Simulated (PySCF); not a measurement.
Computed shifts of a molecule C4H4Cl2, PBE/pcSseg-1 run with PySCF, GIAO, gas phase, atoms alike by connectivity averaged where their shifts nearly agree, in ppm (number of nuclei): ¹³C: 150.6 (2), 124.3 (2). ¹H: 6.50 (2), 5.97 (2). References: ¹³C against TMS (σ = 182.0 ppm); ³⁵Cl against HCl (σ = 936.5 ppm); ¹H against TMS (σ = 31.49 ppm), references at their B3LYP-D3(BJ)/def2-TZVP geometries, non-relativistic (without spin–orbit terms, shifts of atoms bonded to Cl or Br come out too high). The structure is a stationary point at B3LYP-D3(BJ)/def2-SVP. One conformer was computed; it need not be the lowest.

Question: Which molecule gave these data?
A) C=C(Cl)C(=C)Cl
B) ClC=C=CCCl
C) C#CCC(Cl)Cl
D) Cl/C=C\C=C/Cl

Answer: A, C=C(Cl)C(=C)Cl
